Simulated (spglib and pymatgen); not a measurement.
Space group P4/mbm (No. 127); a = b = 7.0976 Å, c = 4.1602 Å, α = β = γ = 90.00°

```tsv
atom	site	symmetry	x	y	z
Er	4h	m.2m	0.1781	0.3219	0.5000
Mg	2a	4/m..	0.0000	0.0000	0.0000
Si	4g	m.2m	0.3817	0.1183	0.0000
```

Question: How many optical modes are there at Γ, of which symmetry, and which show in IR and Raman spectra?

Answer: Point group 4/mmm, 10 atoms in the primitive cell, 30 modes. Γ = 2A1g + 2A2g + 2B1g + 2B2g + 2Eg + A1u + 3A2u + 2B1u + 6Eu. Acoustic: A2u + Eu. IR active: 2A2u + 5Eu. Raman active: 2A1g + 2B1g + 2B2g + 2Eg. Silent: 2A2g + A1u + 2B1u. (Labels as in phonopy's character tables, standard setting.)

Question: State what symmetry allows for the dielectric, piezoelectric and elastic tensors.

Answer: 
| Item | Result |
|---|---|
| Point group | 4/mmm |
| Centre of inversion | yes |
| Chiral (Sohncke) group | no |
| Spontaneous polarisation | forbidden |
| Dielectric tensor | 2 independent; non-zero ε11, ε22, ε33 |
| Piezoelectric tensor | all zero |
| Elastic tensor | 6 independent; non-zero C11, C12, C13, C22, C23, C33, C44, C55, C66 |

(Cartesian frame: a along x, b in the xy plane; Voigt indices.)

Structure: Materials Project mp-1206813, relaxed with DFT. (spglib and pymatgen; tolerance 0.01 Å.)
